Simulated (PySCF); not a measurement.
C₂H₃BF₂O, SMILES FB1[C@@H](CO1)F. Atoms are numbered in the order given.

```xyz
9

F      1.9990    -0.2662     0.3654
B      0.7274    -0.3159     0.0358
O     -0.0651    -1.4200     0.0551
C     -1.2355    -0.6164    -0.3197
C     -0.4144     0.6818    -0.4755
F     -0.7990     1.7213     0.3443
H     -1.7044    -1.0240    -1.2279
H     -1.9600    -0.5693     0.5068
H     -0.3526     1.0442    -1.5149
```
Charge 0, spin multiplicity 1.

Geometry optimised at B3LYP-D3(BJ)/def2-SVP. The structure was generated by enumeration; whether it is a known compound was not checked.

Calculation: PBE0/def2-TZVP (PySCF).

The molecule is in vacuum.

```json
{
 "total_energy": "-377.60852 hartree",
 "highest_occupied_level": "-8.80 eV",
 "lowest_empty_level": "-0.27 eV",
 "orbital_gap": "8.54 eV",
 "dipole_moment": "2.11 D",
 "quadrupole, principal values (traceless, Buckingham form, about the centre of nuclear charge)": "-7.69, 2.32, 5.38 D·Å",
 "mean_static_polarisability": "37.6 bohr³ (5.57 Å³)",
 "polarisability_principal_values": "32.6, 37.4, 42.7 bohr³"
}
```
